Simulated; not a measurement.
Input and output of a self-consistent single point for AuCl (P4_2/mmc, 4 atoms in the cell) (unnamed code).

Computed with PBE (plane waves, PAW; the unnamed code).

```yaml
crystal:
  lattice:
    - [3.34745, 0.00000, 0.00000]
    - [0.00000, 3.34745, 0.00000]
    - [0.00000, 0.00000, 5.89421]
  atoms:
    - { symbol: Au, position: [0.00000, 0.50000, 0.00000] }
    - { symbol: Au, position: [0.50000, 0.00000, 0.50000] }
    - { symbol: Cl, position: [0.00000, 0.00000, 0.25000] }
    - { symbol: Cl, position: [0.00000, 0.00000, 0.75000] }
```

Reference input (self-consistent single point, DFT, PBE, plane waves, default PAW files): basis.ecutwfc = 420 eV; kpoints.mp_grid.grid = 8 8 5; hamiltonian.xc = pbe; hamiltonian.pseudopotentials = {kind: paw} (the program's default PAW files); scf.occupations.method = fermi_dirac; scf.occupations.width = 0.136 eV. This run's input differs from it in these lines:

Input for the unnamed code:
```diff
@@ -13,3 +13,3 @@
 kpoints:
-  mp_grid: { grid: [8, 8, 5] }
+  mp_grid: { grid: [9, 9, 6] }
 hamiltonian:
@@ -18,3 +18,3 @@
 scf:
-  occupations: { method: fermi_dirac, width: 0.136 }
+  occupations: { method: fermi_dirac, width: 0.3 }
 output:
```

The program printed (abridged):

```
SCF iter   1: F=—  HF=-28451.744603 eV  |F-HF|=—  |Δ(HF+E_count)|=         —  Δρ=1.26e-2  dr2=6.80e-2  ethr=1.77e-3  ⟨swp⟩=5.5  Hψ=8361  notcnv=0
all-band conjugate gradients solve this SCF's bands
preconditioner: auto → LDOS
SCF iter   2: F=—  HF=-28451.736690 eV  |F-HF|=—  |Δ(HF+E_count)|=   7.91e-3  Δρ=7.61e-3  dr2=3.48e-2  ethr=1.31e-4  ⟨swp⟩=2.0  Hψ=3974  notcnv=0
   [... lines left out ...]
SCF iter   4: F=—  HF=-28451.725985 eV  |F-HF|=—  |Δ(HF+E_count)|=   4.62e-5  Δρ=2.11e-4  dr2=3.30e-5  ethr=1.64e-6  ⟨swp⟩=2.0  Hψ=3614  notcnv=0
SCF iter   5: F=—  HF=-28451.725975 eV  |F-HF|=—  |Δ(HF+E_count)|=   1.04e-5  Δρ=6.94e-5  dr2=4.33e-6  ethr=6.34e-8  ⟨swp⟩=2.3  Hψ=3132  notcnv=0
SCF iter   6: F=—  HF=-28451.725975 eV  |F-HF|=—  |Δ(HF+E_count)|=   1.83e-7  Δρ=1.64e-5  dr2=1.92e-7  ethr=8.32e-9  ⟨swp⟩=2.1  Hψ=2860  notcnv=0
SCF iter   7: F=-28451.725975 eV  HF=-28451.725975 eV  |F-HF|=3.49e-9  |Δ(HF+E_count)|=   8.90e-8  Δρ=3.17e-6  dr2=6.27e-9  ethr=1.92e-10  ⟨swp⟩=5.2  Hψ=8110  notcnv=0
SCF 1 converged in 7 iterations: F = -28451.725975 eV  dr2 = 6.27e-9
Free energy (F): -28451.725975 eV
Internal energy: -28451.390312 eV  (E = F + TS)
E sigma→0 (E₀):  -28451.558144 eV
Entropy (-TS):   -0.335663 eV (-83.916 meV/atom)
Fermi energy:    16.639341 eV
--- Forces (eV/Å), atoms counted from 1 ---
  atom   1  Au     0.00000000    -0.00000000     0.00000000
   [... zero for the other atoms too ...]
--- Stress (GPa, compression-positive) ---
       55.133200       0.000000       0.000000
        0.000000      55.133200      -0.000000
        0.000000      -0.000000      86.691062
  P = ⅓ Tr σ = 65.6525 GPa (656.525 kbar)
  The stress holds the Pulay correction. Without it, at fixed plane waves, as pw.x and ABINIT print it: P = 65.6026 GPa
```

The run converged in 7 iterations. Against the reference run the free energy goes down by 33.4 meV/atom and the pressure goes from 66.09 to 65.65 GPa.

The starting cell was generated: these elements placed on a structure prototype, without a prior relaxation; it need not be a known phase or ordering of this composition. Its lattice was rescaled by a random factor within 2.5 % of one. Spin-orbit coupling is off. With a pressure of about 66 GPa the cell is away from its equilibrium volume at this level. The unnamed code's pressure includes its estimate of the finite-basis (Pulay) stress. The run gives no clean gap (levels at the Fermi energy touch, overlap or are partly filled at this smearing), which alone does not show that the compound is a metal.
